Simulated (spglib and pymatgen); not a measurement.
```cif
data_C6Al2Y6
_chemical_formula_sum 'Y6 Al2 C6'
_space_group_name_H-M_alt 'Pmma'
_space_group_IT_number 51
_space_group_name_Hall '-P 2a 2a'
_cell_length_a 7.05402
_cell_length_b 3.57786
_cell_length_c 9.96492
_cell_angle_alpha 90.000
_cell_angle_beta 90.000
_cell_angle_gamma 90.000
loop_
_atom_site_label
_atom_site_type_symbol
_atom_site_symmetry_multiplicity
_atom_site_Wyckoff_symbol
_atom_site_fract_x
_atom_site_fract_y
_atom_site_fract_z
_atom_site_occupancy
Y1 Y 4 j 0.50978 0.50000 0.19853 1
Y2 Y 2 e 0.25000 0.00000 0.54285 1
Al1 Al 2 e 0.75000 0.00000 0.00649 1
C1 C 4 j 0.00860 0.50000 0.43414 1
C2 C 2 e 0.75000 0.00000 0.20798 1
```

**Question.** Compute the powder pattern for Cu Kα radiation (λ = 1.54184 Å).

**Answer.** Simulated powder pattern, Cu Kα, λ = 1.54184 Å (kinematic, ideal powder, no thermal factors, no anomalous dispersion; the 30 strongest lines at most, above 1 %, up to 2θ = 90°):

```
2θ (°)  d (Å)  I/Imax (%)    hkl
------  -----  ----------  -----
15.39   5.757          17  (101)
24.89   3.578         6.7  (010)
25.25   3.527         6.2  (200)
26.47   3.367          17  (011)
26.81   3.325          17  (201)
26.84   3.322          40  (003)
30.77   2.906          70  (012)
31.07   2.879          67  (202)
35.75   2.512         100  (210)
36.05   2.491         6.8  (004)
36.93   2.434          11  (013)
37.18   2.418          10  (203)
38.32   2.349         6.7  (104)
39.15   2.301         6.8  (113)
45.26   2.003          37  (213)
45.51   1.993         9.8  (005)
51.05   1.789          17  (020)
51.68   1.769         9.4  (214)
51.84   1.764          16  (400)
52.56   1.741         9.2  (015)
52.76   1.735         8.9  (205)
58.61   1.575         8.3  (023)
59.18   1.561          17  (215)
59.33   1.558         7.6  (403)
60.98   1.519          20  (222)
61.51   1.508          19  (412)
75.74   1.256          10  (420)
82.03   1.175         6.1  (423)
86.06   1.130         7.6  (230)
87.30   1.117         6.9  (610)
```

Structure: Materials Project mp-1103810, relaxed with DFT. Analysis: spglib and pymatgen, 0.01 Å.
